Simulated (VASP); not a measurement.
# TiPb: structure and properties in VASP

Aim: relax TiPb, then compute properties on the relaxed cell. The steps: relaxing cell and atoms (SCAN + D4), second relaxation, density, ELF and potential (SCAN + D4), band structure (SCAN + D4), density of states (SCAN + D4) and elastic tensor by finite strains (SCAN + D4). The cell is invented: it takes the structure of COD entry 7221237, NiHg (space group 123 there), with all of its atoms replaced by other elements, volume scaled by an estimate. It may not be a known or stable phase. Left out of this account: 1 further run (phonons: its modes failed a check).

Program: VASP 6.6.1. Level of theory: SCAN with D4; plane waves and PAW (Pb_d, Ti_sv); invented cell. Results are calculated unless marked as measured.

This is a report of a sequence of runs, with most program output left out.

## (1) Set-up

Before any relaxation, the start is as follows. Symmetry: P4/mmm, No. 123, tetragonal system. Conventional cell: a = 3.362 Å, b = 3.362 Å, c = 3.538 Å, α = 90.00°, β = 90.00°, γ = 90.00°. Nearest to Pb lie 8 Ti at 2.96 Å. Nearest to Ti lie 8 Pb at 2.96 Å. It derives from NiHg. it takes the structure of COD entry 7221237, NiHg (space group 123 there), with all of its atoms replaced by other elements, volume scaled by an estimate. Farther neighbours are not listed.

## (2) Relaxing cell and atoms (SCAN + D4)

Properties are meant for the cell that this level of theory prefers, so cell and atoms are relaxed first (ISIF = 3) until forces and stress are small; EDIFFG sets the threshold. SCAN adds the kinetic-energy density; it is numerically more delicate than r2SCAN. A dispersion term adds the long-range attraction that semilocal functionals lack. D4 lets the coefficients depend on atomic charges too.

Input file INCAR:

```
SYSTEM = TiPb
PREC = Accurate
ENCUT = 400
EDIFF = 1E-06
NELM = 100
ISMEAR = 1
SIGMA = 0.2
LREAL = .FALSE.
ALGO = Normal
METAGGA = SCAN
IVDW = 13
LASPH = .TRUE.
LORBIT = 11
LWAVE = .FALSE.
LCHARG = .FALSE.
IBRION = 2
NSW = 60
ISIF = 3
EDIFFG = -0.01
```

Input file POSCAR:

```
TiPb
1.0
    3.3617670000      0.0000000000      0.0000000000
    0.0000000000      3.3617670000      0.0000000000
    0.0000000000      0.0000000000      3.5375270000
Pb Ti
1 1
Direct
    0.0000000000      0.0000000000      0.0000000000
    0.5000000000      0.5000000000      0.5000000000
```

Input file KPOINTS:

```
Automatic mesh
0
Gamma
6 6 6
0 0 0
```

The projector-augmented-wave data sets are Pb_d and Ti_sv (PBE family, release 64).

Command:

```
mpirun -np 1 vasp_std
```

Run time: 7 min. Hardware: 1 MPI rank of Intel Xeon Platinum 8375C at 2.90GHz (Ice Lake), shared host; peak memory 0.16 GiB.

The k-mesh is coarse for a metal. The PAW data sets were made with PBE, which is usual practice but a small mismatch for other functionals. Dispersion corrections of this kind ignore metallic screening and tend to overbind metals. The run keeps the 16 symmetry operations of its start, so it cannot find a distortion of lower symmetry.

Step by step:

```csv
step,energy less that of the first step (eV),largest force (eV/Å),pressure (GPa),volume (Å³)
1,0.0000,0.0000,2.00,39.98
2,-0.0369,0.0000,-1.82,41.42
3,-0.0519,0.0000,-4.78,42.80
4,-0.0656,0.0000,-5.10,42.90
5,-0.1015,0.0000,-5.58,43.18
6,-0.1350,0.0000,-6.14,43.61
7,-0.1705,0.0000,-4.14,42.53
8,-0.1893,0.0000,-1.46,41.40
9,-0.1907,0.0000,-0.45,41.01
10,-0.1906,0.0000,-0.56,41.06
11,-0.1919,0.0000,-0.45,41.01
12,-0.1937,0.0000,-0.07,40.85
13,-0.1938,0.0000,0.03,40.81
```

```csv
cell as run,before,after,change
a (Å),3.362,3.167,-5.8 %
b (Å),3.362,3.167,-5.8 %
c (Å),3.538,4.070,+15.0 %
volume (Å³/atom),19.99,20.41,+2.1 %
```

The relaxed structure:

```
Pb Ti
1.0
     3.16672    0.00000    0.00000
     0.00000    3.16672    0.00000
     0.00000    0.00000    4.06979
Pb Ti
1 1
Cartesian
  0.0000 0.0000 0.0000
  1.5834 1.5834 2.0349
```

This step gave:

| Quantity | Value |
| --- | --- |
| electrons | 26 |
| bands | 17 |
| irreducible k-points | 40 |
| symmetry operations | 16 |
| free energy (TOTEN) | -92.0166 eV |
| energy at zero smearing | -92.0173 eV |
| Fermi energy | 9.677 eV |
| pressure | 0.0267 GPa |
| metallic | yes |
| SCF cycles over all ionic steps | 134 |

It ends with forces that vanish by symmetry and a pressure of 0.03 GPa.

## (3) Second relaxation

A relaxation keeps the plane waves of the cell it began with, so it is repeated from the new cell, on a basis made for it. The mesh changes with the cell too.

INCAR is that of step 2.

Input file POSCAR:

```
TiPb
1.0
    3.1667157450      0.0000000000      0.0000000000
    0.0000000000      3.1667157450      0.0000000000
    0.0000000000      0.0000000000      4.0697902677
Pb Ti
1 1
Direct
    0.0000000000      0.0000000000      0.0000000000
    0.5000000000      0.5000000000      0.5000000000
```

Input file KPOINTS:

```
Automatic mesh
0
Gamma
6 6 5
0 0 0
```

Command:

```
mpirun -np 1 vasp_std
```

The job ended after 3 min (1 MPI rank; peak memory 0.16 GiB).

The steps of the relaxation:

```csv
step,energy less that of the first step (eV),largest force (eV/Å),pressure (GPa),volume (Å³)
1,0.0000,0.0000,0.30,40.81
2,-0.0003,0.0000,-0.28,41.04
3,-0.0003,0.0000,-0.20,40.98
4,-0.0003,0.0000,-0.11,40.96
5,-0.0003,0.0000,-0.10,40.97
6,-0.0003,0.0000,-0.11,40.97
7,-0.0004,0.0000,0.00,40.93
```

```csv
"conventional cell, symmetrised",before,after,change
a (Å),3.167,3.164,-0.1 %
b (Å),3.167,3.164,-0.1 %
c (Å),4.070,4.087,+0.4 %
volume (Å³/atom),20.41,20.46,+0.3 %
```

The relaxed structure:

```xyz
2
Lattice="3.1644 0.0000 0.0000 0.0000 3.1644 0.0000 0.0000 0.0000 4.0873" Properties=species:S:1:pos:R:3 pbc="T T T"
Pb    0.0000    0.0000    0.0000
Ti    1.5822    1.5822    2.0437
```

Numbers from this step:

```
irreducible k-points            : 30
free energy (TOTEN)             : -92.0230 eV
energy at zero smearing         : -92.0232 eV
Fermi energy                    : 9.738 eV
pressure                        : -8.24e-4 GPa
SCF cycles over all ionic steps : 61
```

It ends with forces that vanish by symmetry and a pressure of 0.00 GPa.

## (4) Density, ELF and potential (SCAN + D4)

A single point on the relaxed cell gives a clean self-consistent state, with density, ELF and potential written out.

INCAR: that of step 3 with these lines changed.

```diff
@@ -14,6 +14,5 @@
 LWAVE = .FALSE.
-LCHARG = .FALSE.
-IBRION = 2
-NSW = 60
-ISIF = 3
-EDIFFG = -0.01
+LCHARG = .TRUE.
+ISIF = 2
+LELF = .TRUE.
+LVHAR = .TRUE.
```

Input file POSCAR:

```
TiPb
1.0
    3.1644026400      0.0000000000      0.0000000000
    0.0000000000      3.1644026400      0.0000000000
    0.0000000000      0.0000000000      4.0873357234
Pb Ti
1 1
Direct
    0.0000000000      0.0000000000      0.0000000000
    0.5000000000      0.5000000000      0.5000000000
```

KPOINTS is that of step 3.

Command:

```
mpirun -np 1 vasp_std
```

Wall time 43 s (1 MPI rank); peak memory 0.16 GiB.

This step gave:

```yaml
scf_cycles: 15
free_energy_toten: -92.0233 eV
energy_at_zero_smearing: -92.0235 eV
pressure: 0.005044 GPa
```

Valence electrons inside each PAW sphere by angular momentum. Sphere charges, by row:

```csv
atom,s (e),p (e),d (e),tot (e)
Pb1,1.306,1.119,9.809,12.23
Ti2,2.148,6.072,1.902,10.12
```

Valence density in the ac plane at fractional y = 0.000, with atoms of Pb within 0.2 Å of it. It is the smooth field of the valence electrons, not physical close to the nuclei.

Values in e/Å³, 18 rows by 16 columns, each cell a mean:
```
7.1 6.4 4.8 3.0 1.5 0.7 0.4 0.2 0.2 0.2 0.4 0.7 1.5 3.0 4.8 6.4
4.9 4.4 3.4 2.1 1.1 0.5 0.3 0.2 0.2 0.2 0.3 0.5 1.1 2.1 3.4 4.4
2.8 2.5 1.9 1.2 0.7 0.4 0.3 0.2 0.2 0.2 0.3 0.4 0.7 1.2 1.9 2.5
1.2 1.1 0.9 0.6 0.4 0.3 0.2 0.2 0.2 0.2 0.2 0.3 0.4 0.6 0.9 1.1
0.5 0.5 0.4 0.3 0.3 0.2 0.2 0.2 0.2 0.2 0.2 0.2 0.3 0.3 0.4 0.5
0.3 0.3 0.2 0.2 0.2 0.2 0.2 0.2 0.2 0.2 0.2 0.2 0.2 0.2 0.2 0.3
0.2 0.2 0.2 0.2 0.1 0.2 0.2 0.2 0.2 0.2 0.2 0.2 0.1 0.2 0.2 0.2
0.1 0.1 0.1 0.1 0.1 0.1 0.2 0.2 0.2 0.2 0.2 0.1 0.1 0.1 0.1 0.1
0.1 0.1 0.1 0.1 0.1 0.1 0.2 0.2 0.2 0.2 0.2 0.1 0.1 0.1 0.1 0.1
0.1 0.1 0.1 0.1 0.1 0.1 0.2 0.2 0.2 0.2 0.2 0.1 0.1 0.1 0.1 0.1
0.2 0.2 0.2 0.1 0.1 0.2 0.2 0.2 0.2 0.2 0.2 0.2 0.1 0.1 0.2 0.2
0.2 0.2 0.2 0.2 0.2 0.2 0.2 0.2 0.2 0.2 0.2 0.2 0.2 0.2 0.2 0.2
0.5 0.4 0.4 0.3 0.3 0.2 0.2 0.2 0.2 0.2 0.2 0.2 0.3 0.3 0.4 0.4
1.1 1.0 0.8 0.6 0.4 0.3 0.2 0.2 0.2 0.2 0.2 0.3 0.4 0.6 0.8 1.0
2.5 2.3 1.7 1.1 0.6 0.4 0.3 0.2 0.2 0.2 0.3 0.4 0.6 1.1 1.7 2.3
4.6 4.2 3.2 2.0 1.0 0.5 0.3 0.2 0.2 0.2 0.3 0.5 1.0 2.0 3.2 4.2
6.8 6.2 4.6 2.9 1.5 0.7 0.3 0.2 0.2 0.2 0.3 0.7 1.5 2.9 4.6 6.2
8.1 7.3 5.4 3.4 1.7 0.7 0.4 0.2 0.2 0.2 0.4 0.7 1.7 3.4 5.4 7.3
```
Columns run along a (3.2 Å), rows up along c (4.1 Å). Atoms in or near the plane, at fractional coordinates: Pb at (0.00, 0.00).

ELF in the ac plane at fractional y = 0.000, with atoms of Pb within 0.2 Å of it. It is the smooth field of the valence electrons, not physical close to the nuclei.

Ten even steps from '0' (0.08) to '9' (0.51):
```
1004885434588400
0037985444589730
3479976555679974
8999877666778999
9998777777777899
7777887777788777
7778777787777877
7777677888776777
5555568898865555
3334468999864433
3334468999864433
5555568898865555
7777677888776777
7778777787777877
7777887777788777
9998777777777899
8999877666778999
3479976555679974
0037985444589730
1004885434588400
9103885434588301
```
Columns run along a (3.2 Å), rows up along c (4.1 Å). Atoms in or near the plane, at fractional coordinates: Pb at (0.00, 0.00).

Electrostatic potential energy in the ac plane at fractional y = 0.000, with atoms of Pb within 0.2 Å of it. With pseudopotentials it is smooth inside the atoms' cores, unlike the true potential.

Ten even steps from '0' (-88 eV) to '9' (2 eV):
```
0002579999975200
0013689999986310
2235799999997532
4567899999998765
7789999999999987
9999999999999999
9999999999999999
9999999999999999
9999999999999999
9999999999999999
9999999999999999
9999999999999999
9999999999999999
9999999999999999
9999999999999999
7789999999999987
4567899999998765
2235799999997532
0013689999986310
0002579999975200
0002479999974200
```
Columns run along a (3.2 Å; values clipped at the 3rd and 97th percentile), rows up along c (4.1 Å). Atoms in or near the plane, at fractional coordinates: Pb at (0.00, 0.00).

In this run the pressure is 0.01 GPa, small enough to go on.

## (5) Band structure (SCAN + D4)

Levels along the symmetry lines show where the bands peak and cross; KPOINTS_OPT computes them in the converged potential.

INCAR: that of step 4 with these lines changed.

```diff
@@ -14,5 +14,2 @@
 LWAVE = .FALSE.
-LCHARG = .TRUE.
-ISIF = 2
-LELF = .TRUE.
-LVHAR = .TRUE.
+LCHARG = .FALSE.
```

POSCAR is that of step 4.

KPOINTS is that of step 4.

Input file KPOINTS_OPT:

```
Line mode
16
Line-mode
Reciprocal
  0.00000000   0.00000000   0.00000000 GAMMA
  0.00000000   0.50000000   0.00000000 X

  0.00000000   0.50000000   0.00000000 X
  0.50000000   0.50000000   0.00000000 M

  0.50000000   0.50000000   0.00000000 M
  0.00000000   0.00000000   0.00000000 GAMMA

  0.00000000   0.00000000   0.00000000 GAMMA
  0.00000000   0.00000000   0.50000000 Z

  0.00000000   0.00000000   0.50000000 Z
  0.00000000   0.50000000   0.50000000 R

  0.00000000   0.50000000   0.50000000 R
  0.50000000   0.50000000   0.50000000 A

  0.50000000   0.50000000   0.50000000 A
  0.00000000   0.00000000   0.50000000 Z

  0.00000000   0.50000000   0.00000000 X
  0.00000000   0.50000000   0.50000000 R

  0.50000000   0.50000000   0.00000000 M
  0.50000000   0.50000000   0.50000000 A
```

Command:

```
mpirun -np 1 vasp_std
```

Run time: 2.1 min. Hardware: 1 MPI rank; peak memory 0.17 GiB.

Spin-orbit coupling is off here; with elements this heavy it splits and shifts levels by tenths of an eV or more.

Electronic bands along the path, in eV, zero at the Fermi level; # counts the bands kept:

```csv
point,#1,#2,#3,#4,#5,#6
Γ,-12.96,-1.60,-1.54,-1.21,1.33,1.33
0.47 of the way,-12.05,-2.21,-1.86,-1.25,1.16,1.31
X,-9.74,-6.31,-2.24,-0.96,0.68,1.32
0.53 of the way,-8.83,-5.01,-1.16,-0.81,-0.09,0.57
M,-7.34,-3.29,-3.29,-0.36,0.10,0.10
0.53 of the way,-11.18,-1.62,-1.60,-1.52,0.21,0.70
Γ,-12.96,-1.60,-1.54,-1.21,1.33,1.33
0.47 of the way,-12.56,-4.56,-1.24,-0.08,0.76,0.76
Z,-11.88,-6.53,-1.27,0.29,0.29,0.33
0.47 of the way,-11.16,-5.49,-1.43,-0.96,0.65,0.73
R,-9.43,-4.89,-3.33,-1.45,1.10,1.19
0.47 of the way,-8.59,-4.45,-3.25,-0.28,0.39,1.14
A,-6.04,-3.98,-3.98,-3.25,1.17,2.36
0.47 of the way,-9.95,-4.22,-2.09,-0.06,0.30,0.83
Z,-11.88,-6.53,-1.27,0.29,0.29,0.33
jump to X,-9.74,-6.31,-2.24,-0.96,0.68,1.32
0.47 of the way,-9.61,-5.79,-2.69,-1.00,0.90,1.30
R,-9.43,-4.89,-3.33,-1.45,1.10,1.19
jump to M,-7.34,-3.29,-3.29,-0.36,0.10,0.10
0.47 of the way,-6.92,-3.64,-3.64,-1.04,0.14,1.05
A,-6.04,-3.98,-3.98,-3.25,1.17,2.36
```

Of the projections kept (Pb, Ti), the largest for each band there; the rest of the weight can lie on other orbitals:

```csv
point,#1,#2,#3,#4,#5,#6
Γ,Pb 0.92,Ti 0.90,Pb 0.81,Ti 0.98,Ti 0.99,Ti 0.99
X,Pb 0.96,Pb 0.69,Ti 0.69,Ti 0.99,Ti 0.94,Ti 1.00
M,Pb 0.91,Pb 0.86,Pb 0.86,Ti 0.89,Ti 0.94,Ti 0.94
Γ,Pb 0.92,Ti 0.90,Pb 0.81,Ti 0.98,Ti 0.99,Ti 0.99
Z,Pb 0.96,Pb 0.54,Ti 1.00,Ti 0.88,Ti 0.88,Ti 0.97
R,Pb 0.93,Pb 0.87,Pb 0.71,Ti 0.93,Ti 0.98,Ti 0.98
```

There is no gap at this level.

## (6) Density of states (SCAN + D4)

Here the states are counted by energy and projected on the atoms. The mesh is finer than in the run before.

INCAR: that of step 5 with these lines changed.

```diff
@@ -5,3 +5,3 @@
 NELM = 100
-ISMEAR = 1
+ISMEAR = -5
 SIGMA = 0.2
@@ -15 +15,2 @@
 LCHARG = .FALSE.
+NEDOS = 2001
```

POSCAR is that of step 5.

Input file KPOINTS:

```
Automatic mesh
0
Gamma
9 9 7
0 0 0
```

Command:

```
mpirun -np 1 vasp_std
```

It took 74 s on 1 MPI rank; peak memory 0.17 GiB.

With tetrahedra the forces and stress of a metal are not exact derivatives of the energy.

This step gave:

```yaml
irreducible_k_points: 60
free_energy_toten: -92.0041 eV
fermi_energy: 9.743 eV
pressure: -0.2619 GPa
dos_at_the_fermi_level: 0.4253 states/eV/cell
```

The density of states has structure finer than the step of the table below, so its rows give means over 0.5 eV, whole bins alone (the curve runs from -12.0 to 1.51 eV). Peaks (eV: height): total -1.22: 2.09, -0.77: 3.05, 1.00: 5.23, 1.40: 3.66; Ti d -1.22: 1.21, -0.77: 1.77, 1.00: 3.90, 1.40: 2.63; Pb p -3.91: 0.332, -3.21: 0.403, -0.66: 0.161, 0.74: 0.153; Pb s -9.85: 0.455, 1.40: 0.120.

States under -12.0 eV and over 1.5 eV are left out. Table of density of states by energy, zero at the Fermi level; means over each step; values in states/eV/cell:

```csv
energy (eV),total,Ti d,Pb p,Pb s
-11.5,0.419,0.00222,0.00777,0.235
-11.0,0.435,0.00392,0.0107,0.246
-10.5,0.473,0.00625,0.0127,0.273
-10.0,0.602,0.0101,0.0149,0.357
-9.5,0.587,0.0143,0.0153,0.356
-9.0,0.342,0.00973,0.0120,0.208
-8.5,0.246,0.00805,0.00952,0.151
-8.0,0.178,0.00683,0.00680,0.112
-7.5,0.121,0.00512,0.00433,0.0783
-7.0,0.0532,0.00205,0.00222,0.0358
-6.5,0.00773,2.0e-4,9.7e-4,0.00258
-6.0,0.110,0.00362,0.0248,0.00173
-5.5,0.297,0.0131,0.0738,0.00643
-5.0,0.488,0.0253,0.126,0.0109
-4.5,0.813,0.0521,0.216,0.0171
-4.0,0.984,0.108,0.262,0.0215
-3.5,0.954,0.124,0.243,0.0205
-3.0,1.37,0.249,0.337,0.0237
-2.5,1.00,0.247,0.233,0.0149
-2.0,1.05,0.317,0.225,0.0153
-1.5,0.832,0.336,0.123,0.0205
-1.0,2.06,1.14,0.116,0.0409
-0.5,1.84,1.01,0.122,0.0378
0.0,0.791,0.489,0.0457,0.00832
0.5,3.14,2.12,0.143,0.0371
1.0,4.06,3.02,0.122,0.0421
```

The finer mesh and the other smearing move the Fermi level by +0.01 eV from the 6×6×5 run, a small shift, which tests the Fermi level alone. Of the states within 0.3 eV of the Fermi level, the largest shares in the PAW spheres are Ti d 62 % and Pb p 6 %. The rest lies in smaller channels or between the spheres.

## (7) Elastic tensor by finite strains (SCAN + D4)

IBRION = 6 with ISIF = 3 strains the cell both ways at fixed fractional positions, and adds the ions' share afterwards from the force constants. Stress converges slowly with the basis, so the cutoff is raised.

Input file INCAR:

```
SYSTEM = TiPb
PREC = Accurate
ENCUT = 500
EDIFF = 1E-07
NELM = 100
ISMEAR = 1
SIGMA = 0.2
LREAL = .FALSE.
ALGO = Normal
METAGGA = SCAN
IVDW = 13
LASPH = .TRUE.
LORBIT = 11
LWAVE = .FALSE.
LCHARG = .FALSE.
IBRION = 6
NFREE = 2
POTIM = 0.015
ISIF = 3
NSW = 1
```

POSCAR is that of step 6.

Input file KPOINTS:

```
Automatic mesh
0
Gamma
6 6 5
0 0 0
```

Command:

```
mpirun -np 1 vasp_std
```

Wall time 20 min (1 MPI rank); peak memory 0.24 GiB.

The run was stopped at its time limit, by a STOPCAR file.

More ranks or a longer limit would be the way on.

## (8) Outcome

| Quantity | Value |
| --- | --- |
| relaxed volume | 20.46 Å³/atom |
| relaxed conventional cell a, b, c | 3.164, 3.164, 4.087 Å |
| space group after relaxing, within 0.02 Å | P4/mmm (No. 123) |
| band gap | none, a metal |
| DOS at the Fermi level | 0.425 states/eV/cell |

In words: With SCAN + D4, TiPb relaxes to 20.46 Å³/atom in space group P4/mmm (held by the symmetry of the run) and comes out as a metal. Not obtained: elastic tensor by finite strains (SCAN + D4), because the run hit its time limit. Band structure (SCAN + D4): Of the bands kept, 2 cross the Fermi level on this path. Spin-orbit coupling is left out, and with elements this heavy it would split and shift bands near the Fermi level. The k-sampling is coarse for a metal, so the Fermi level, pressures and the shape of the cell carry errors. No search among competing phases was made. All values are for a static lattice at zero temperature.

[Lines on the potential files, build, host, timing and source positions are cut from VASP's logs without a mark.]

[Logs are printed without paths, hosts, clocks, repeated set-up lines and the standing remarks that a program may print on its own settings, such as how far it seeks lower states.]

[Hosts, paths, dates, database ids (printed as entryN), source tags and the programs' standing remarks are cut or masked in the printed files.]

[A measured line is paired with the nearest computed mode of its activity, which favours agreement.]

[In band tables of VASP the shares of atoms and orbitals are scaled to a sum of 1 inside the atoms' spheres.]
